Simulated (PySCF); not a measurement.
Gas-phase reaction: GeCl₂ + 4 H ⇌ GeH₃Cl + HCl

Energies from PySCF (xtb for GFN2), thermal terms from the rigid-rotor harmonic-oscillator model, ideal gas at 1 bar. † marks an energy on the PBE0/def2-TZVP geometry and frequencies; other levels use their own. Open shells (unrestricted): H (multiplicity 2); the rest are closed-shell singlets. GFN2 has no spin-polarisation term. Ge: all electrons, no relativistic terms. The harmonic model lacks anharmonicity and excited electronic states, which grow with temperature; levels with a mode under 35 cm⁻¹ are left out.

ΔH° and ΔS° at 298 K: GFN2-xTB -884 kJ, -305 J/K; HF/def2-TZVP† -673 kJ, -304 J/K; M06-2X/def2-TZVP† -837 kJ, -304 J/K; PBE/def2-TZVP† -803 kJ, -304 J/K; PBE0/def2-TZVP -827 kJ, -304 J/K; ωB97M-V/def2-TZVP† -849 kJ, -304 J/K.

### Question
With the heat capacities included, give log10 K (1 bar) at 600, 1000, 1200, 1400, 1600 K from GFN2-xTB, HF/def2-TZVP†, M06-2X/def2-TZVP†, PBE/def2-TZVP†, PBE0/def2-TZVP, ωB97M-V/def2-TZVP†.

### Answer
| T (K) | GFN2-xTB | HF/def2-TZVP† | M06-2X/def2-TZVP† | PBE/def2-TZVP† | PBE0/def2-TZVP | ωB97M-V/def2-TZVP† |
|---|---|---|---|---|---|---|
| 600 | 60.6 | 42.3 | 56.6 | 53.6 | 55.6 | 57.5 |
| 1000 | 29.2 | 18.2 | 26.8 | 25.0 | 26.2 | 27.4 |
| 1200 | 21.3 | 12.1 | 19.3 | 17.8 | 18.8 | 19.8 |
| 1400 | 15.7 | 7.8 | 13.9 | 12.6 | 13.5 | 14.3 |
| 1600 | 11.4 | 4.5 | 9.9 | 8.7 | 9.5 | 10.2 |
